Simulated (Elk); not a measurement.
## Elk run on CaO (I4mm, 2 atoms in the cell): self-consistent single point

Method of the run: PBE, all-electron FP-LAPW, Elk's shipped species files, APW+lo basis with extra local orbitals (Elk).

Input:

```
tasks
  0

xctype
  20

rgkmax
  8.0

gmaxvr
  14.0

nxlo
  2

lorbcnd
  .true.

lmaxi
  3

swidth
  0.000734986

maxscl
  100

scale
  6.446587453

avec
    0.0000000000    0.7071067812    0.7071067812
    0.7071067812    0.0000000000    0.7071067812
    0.7071067812    0.7071067812    0.0000000000

sppath
  'species/'

atoms
  2
  'Ca.in'
  1
  0.0103640000  0.0103640000  -0.0103640000    0.0 0.0 0.0
  'O.in'
  1
  0.5000000000  0.5000000000  0.5000000000    0.0 0.0 0.0

ngridk
  4 4 4
```

Log, with long lists cut:

```
│ Elk code version 10.2.4 │

All units are atomic (Hartree, Bohr, etc.)

│ Ground-state run starting from atomic densities │

Lattice vectors :
   0.000000000       4.558425704       4.558425704
   4.558425704       0.000000000       4.558425704
   4.558425704       4.558425704       0.000000000

Unit cell volume      :    189.4412881
Brillouin zone volume :    1.309377781

Muffin-tin inner radius fraction :   0.1000000000E-01

Nuclei treated as point charges

Species :    1 (Ca)
 parameters loaded from : Ca.in
 name : calcium
 nuclear charge    :   -20.00000000
 electronic charge :    20.00000000
 atomic mass :    73057.72469
 muffin-tin radius :    2.400000000
 number of radial points in muffin-tin :    497
 atomic positions (lattice), magnetic fields (Cartesian) :
   1 :   0.00000000  0.00000000  0.00000000    0.00000000  0.00000000  0.00000000

Species :    2 (O)
 parameters loaded from : O.in
 name : oxygen
 nuclear charge    :   -8.000000000
 electronic charge :    8.000000000
 atomic mass :    29165.12202
 muffin-tin radius :    1.800000000
 number of radial points in muffin-tin :    297
 atomic positions (lattice), magnetic fields (Cartesian) :
   1 :   0.48963600  0.48963600  0.51036400    0.00000000  0.00000000  0.00000000

Total number of atoms per unit cell :    2

Spin treatment :
 spin-unpolarised

Number of Bravais lattice symmetries :   48
Number of crystal symmetries         :    8
Crystal has no inversion symmetry
Complex Hermitian eigensolver will be used

k-point grid :      4     4     4
k-point offset :    0.000000000       0.000000000       0.000000000
k-point set is reduced with full crystal symmetry group
Total number of k-points :       18

Muffin-tin radius times maximum |G+k| :    8.000000000
 using average radius
Maximum |G+k| for APW functions       :    3.809523810
Maximum (1/2)|G+k|²                   :    7.256235828
Maximum |G| for potential and density :    14.00000000
 potential will be trimmed for |G| > 2 gkmax
Constant for pseudocharge density :    8
Radial integration step length :    4

G-vector grid sizes :     30    30    30
Number of G-vectors :     8801

Maximum angular momentum used for
 APW functions                      :    8
 outer part of muffin-tin           :    6
 inner part of muffin-tin           :    3

Total nuclear charge    :   -28.00000000
Total core charge       :    12.00000000
Total valence charge    :    16.00000000
Total excess charge     :    0.000000000
Total electronic charge :    28.00000000

Effective Wigner radius, rₛ :    1.173300707

Number of empty states         :    8
Total number of valence states :   16
Total number of core states    :   12

Conduction state local-orbitals added automatically
Total number of local-orbitals :  135

Exchange-correlation functional :     20     0     0
 Perdew-Burke-Ernzerhof, Phys. Rev. Lett. 77, 3865 (1996)
 gradient requirement :    1
 generalised gradient approximation (GGA)

Smearing type :    3
 Fermi-Dirac
Smearing width :   0.7349860000E-03
Effective electronic temperature (K) :    232.0902224

Mixing type :    3
 Broyden mixing, J. Phys. A: Math. Gen. 17, L317 (1984)

Kohn-Sham potential initialised from atomic data

│ Self-consistent loop started │
│ Loop number : 1 │
 total energy                :     -760.751608620
│ Loop number : 2 │
 total energy                :     -760.675251460
RMS change in Kohn-Sham potential (target) :    1.180895793     (  0.1000000000E-05)
Absolute change in total energy (target)   :   0.7635716059E-01 (  0.1000000000E-03)
│ Loop number : 3 │
 total energy                :     -760.609755237
RMS change in Kohn-Sham potential (target) :    1.155400345     (  0.1000000000E-05)
Absolute change in total energy (target)   :   0.8458551309E-01 (  0.1000000000E-03)
│ Loop number : 4 │
 total energy                :     -757.988636516
RMS change in Kohn-Sham potential (target) :   0.5167607529     (  0.1000000000E-05)
Absolute change in total energy (target)   :    2.642265100     (  0.1000000000E-03)
│ Loop number : 5 │
 total energy                :     -756.623996038
RMS change in Kohn-Sham potential (target) :   0.1691295666     (  0.1000000000E-05)
Absolute change in total energy (target)   :    2.025206752     (  0.1000000000E-03)
│ Loop number : 6 │
 total energy                :     -756.132042138
RMS change in Kohn-Sham potential (target) :   0.5166595676E-01 (  0.1000000000E-05)
Absolute change in total energy (target)   :   0.9982555883     (  0.1000000000E-03)
│ Loop number : 7 │
 total energy                :     -755.901043245
RMS change in Kohn-Sham potential (target) :   0.1267417778E-01 (  0.1000000000E-05)
Absolute change in total energy (target)   :   0.4805627903     (  0.1000000000E-03)
│ Loop number : 8 │
 total energy                :     -755.877090818
RMS change in Kohn-Sham potential (target) :   0.2239584414E-02 (  0.1000000000E-05)
Absolute change in total energy (target)   :   0.1440931245     (  0.1000000000E-03)
│ Loop number : 9 │
 total energy                :     -755.867809411
RMS change in Kohn-Sham potential (target) :   0.1634683166E-02 (  0.1000000000E-05)
Absolute change in total energy (target)   :   0.4530468779E-01 (  0.1000000000E-03)
│ Loop number : 10 │
 total energy                :     -755.870492917
RMS change in Kohn-Sham potential (target) :   0.3148838317E-03 (  0.1000000000E-05)
Absolute change in total energy (target)   :   0.8642666140E-02 (  0.1000000000E-03)
│ Loop number : 11 │
 total energy                :     -755.869506256
RMS change in Kohn-Sham potential (target) :   0.2164216128E-03 (  0.1000000000E-05)
Absolute change in total energy (target)   :   0.3147327607E-02 (  0.1000000000E-03)
│ Loop number : 12 │
 total energy                :     -755.868143672
RMS change in Kohn-Sham potential (target) :   0.1763981303E-04 (  0.1000000000E-05)
Absolute change in total energy (target)   :   0.2149415375E-02 (  0.1000000000E-03)
│ Loop number : 13 │
 total energy                :     -755.867903301
RMS change in Kohn-Sham potential (target) :   0.5121457173E-05 (  0.1000000000E-05)
Absolute change in total energy (target)   :   0.7777249535E-03 (  0.1000000000E-03)
│ Loop number : 14 │
 total energy                :     -755.867859110
RMS change in Kohn-Sham potential (target) :   0.2052517155E-05 (  0.1000000000E-05)
Absolute change in total energy (target)   :   0.2386227832E-03 (  0.1000000000E-03)
│ Loop number : 15 │
 total energy                :     -755.867842100
RMS change in Kohn-Sham potential (target) :   0.6670978584E-06 (  0.1000000000E-05)
Absolute change in total energy (target)   :   0.7666487079E-04 (  0.1000000000E-03)
Convergence targets achieved

│ Loop number : 16 │

Energies :
 Fermi                       :     0.169719189512
 sum of eigenvalues          :     -431.819146232
 electron kinetic            :      760.780778185
 core electron kinetic       :      699.231125067
 Coulomb                     :     -1471.77180150
 Coulomb potential           :     -1134.60555435
 nuclear-nuclear             :     -111.953563647
 electron-nuclear            :     -1585.03092136
 Hartree                     :      225.212683504
 Madelung                    :     -904.469024325
 xc potential                :     -57.9943700710
 exchange                    :     -43.7959673097
 correlation                 :     -1.08084929566
 electron entropic           :    -0.159189449768E-11
 total energy                :     -755.867839918

Density of states at Fermi energy :   0.1360580529E-06
 (states/Hartree/unit cell)

Estimated indirect band gap :   0.1350217418
 from k-point      1 to k-point      8
Estimated direct band gap   :   0.1485877148
 at k-point      8

Charges :
 core                        :    12.00000000
 valence                     :    16.00000000
 interstitial                :    2.029456745
 muffin-tins (core leakage)
  species :    1 (Ca)
   atom    1                 :    18.28077982     (  0.1960499851E-07)
  species :    2 (O)
   atom    1                 :    7.689763431     (  0.8423627129E-08)
 total in muffin-tins        :    25.97054325
 total calculated charge     :    28.01684490
 total charge                :    28.00000000
 error                       :   0.1684490273E-01

│ Self-consistent loop stopped │
```

The run converged in 16 iterations. The count includes the last loop, which Elk runs after its targets are met.

The starting cell has typed, rounded lattice constants, without a prior relaxation at this level. Its lattice was rescaled by up to half a per cent. One atom was moved a little off its site on purpose. Values depend on the basis (sphere radii, cutoffs, local orbitals), which need not be converged.
